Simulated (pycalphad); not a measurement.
Source of the numbers: pycalphad with the COST 507 light-alloy database (1999); pressure 1 atm. No gas phase is included, though pure Al would boil below 3050 K. These are 1990s assessments: newer ones move some temperatures and phases. Diffusion is slow at the low end, where real alloys seldom reach equilibrium.

Molar enthalpy of Ta-8.116Al (wt.%) in equilibrium (SER reference):

| T (K) | H (kJ/mol) | phases |
|---|---|---|
| 3050 | 86.58 | LIQUID |
| 2900 | 80.90 | LIQUID |
| 2750 | 75.26 | LIQUID |
| 2600 | 69.67 | LIQUID |
| 2450 | 64.15 | LIQUID |
| 2300 | 58.70 | LIQUID |
| 2250 | 56.91 | LIQUID |
| 2150 | 43.01 | LIQUID + SIGMA |
| 2000 | 29.88 | SIGMA + LIQUID |
| 1900 | 21.40 | SIGMA |
| 1850 | 19.85 | SIGMA |
| 1700 | 15.25 | SIGMA |
| 1550 | 10.68 | SIGMA |
| 1400 | 6.15 | SIGMA |
| 1250 | 1.65 | SIGMA |
| 1100 | -2.82 | SIGMA |
| 950 | -7.29 | SIGMA |
| 800 | -11.69 | SIGMA |
| 650 | -15.90 | SIGMA |
| 500 | -19.94 | SIGMA |

Cooling from 2250 K to 1900 K, across the freezing range, releases 35.5 kJ/mol, or 287 J/g. The slope is 36 J/(mol K) in the liquid and 31 J/(mol K) just below the solidus, where it includes any heat of precipitation. Liquidus 2250 K, solidus 1925 K. Changes were sought between steps of 50 K, so a narrower field can be missed.

Database names, with the compositions (at.%) that they take in these runs: SIGMA: Ta 63-71 Al 29-37.
